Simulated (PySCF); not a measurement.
Gas-phase reaction: GeH3F + F → GeH2F2 + H

Computed with PySCF (xtb for GFN2) and rigid-rotor harmonic-oscillator thermochemistry at 1 bar. † marks an energy on the PBE0/def2-TZVP geometry and frequencies; other levels use their own. MP2 and CCSD(T) freeze the core. 6-31G* has spherical d functions here. Open shells (unrestricted): F (multiplicity 2), H (multiplicity 2); the rest are closed-shell singlets. GFN2 has no spin-polarisation term. Spin-orbit splitting is ignored; it lowers the true energy and changes the entropy of F. Ge: all electrons, no relativistic terms. GeH2F2: computed as isolated molecules; such fragments, hydroxides, amides, oligomers or adducts are transient or little studied in the gas. MP2 isn't extrapolated to the basis-set limit. CCSD(T) isn't extrapolated to the basis-set limit.

```json
[
 {"level": "BLYP/def2-TZVP†", "ΔH°(298 K), kJ": "-195"},
 {"level": "CCSD(T)/def2-SVP†", "ΔH°(298 K), kJ": "-170"},
 {"level": "CCSD(T)/def2-TZVPP†", "ΔH°(298 K), kJ": "…"},
 {"level": "GFN2-xTB", "ΔH°(298 K), kJ": "…"},
 {"level": "HF/6-31G*", "ΔH°(298 K), kJ": "-105"},
 {"level": "MP2/def2-SVP†", "ΔH°(298 K), kJ": "-211"},
 {"level": "PBE/def2-SVP", "ΔH°(298 K), kJ": "-216"},
 {"level": "PBE/def2-TZVP†", "ΔH°(298 K), kJ": "…"},
 {"level": "PBE0/def2-QZVP†", "ΔH°(298 K), kJ": "-190"},
 {"level": "PBE0/def2-TZVP", "ΔH°(298 K), kJ": "…"}
]
```

### Question
Complete the blanks.

### Answer

- CCSD(T)/def2-TZVPP†, ΔH°(298 K), kJ: -184
- GFN2-xTB, ΔH°(298 K), kJ: -135
- PBE/def2-TZVP†, ΔH°(298 K), kJ: -212
- PBE0/def2-TZVP, ΔH°(298 K), kJ: -188
